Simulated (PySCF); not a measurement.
Gas-phase reaction: Mo2O6 + 6 F2 ⇌ 2 MoF6 + 2 O3

Method: PySCF energies plus ideal-gas RRHO corrections (1 bar). † marks an energy on the PBE0/def2-TZVP geometry and frequencies. MP2 freezes the core. All species are closed-shell singlets. B3LYP is the form with VWN-RPA correlation. Mo: scalar-relativistic def2 core potential, no spin-orbit coupling. MP2 isn't extrapolated to the basis-set limit; its ΔH°(298 K) is -1616.3 kJ in def2-SVP and -1631.0 kJ in def2-TZVPP. The harmonic model lacks anharmonicity and excited electronic states, which grow with temperature; levels with a mode under 35 cm⁻¹ are left out. Strong static correlation: O3. Soft modes under 120 cm⁻¹ make the harmonic entropy rough for Mo2O6, MoF6.

ΔH° and ΔS° at 298 K: B3LYP/def2-TZVP† -1746 kJ, -419 J/K; BLYP/def2-TZVP† -1777 kJ, -419 J/K; HF/def2-TZVP† -1588 kJ, -419 J/K; MP2/def2-SVP† -1616 kJ, -419 J/K.

Question: With the heat capacities included, give log10 K (1 bar) at 500, 1200, 1400, 1600, 2500 K from B3LYP/def2-TZVP†, BLYP/def2-TZVP†, HF/def2-TZVP†, MP2/def2-SVP†.

Answer: 
| T (K) | B3LYP/def2-TZVP† | BLYP/def2-TZVP† | HF/def2-TZVP† | MP2/def2-SVP† |
|---|---|---|---|---|
| 500 | 160.6 | 163.9 | 144.1 | 147.0 |
| 1200 | 54.7 | 56.1 | 47.8 | 49.0 |
| 1400 | 44.0 | 45.1 | 38.1 | 39.1 |
| 1600 | 35.9 | 37.0 | 30.8 | 31.7 |
| 2500 | 15.9 | 16.5 | 12.5 | 13.1 |
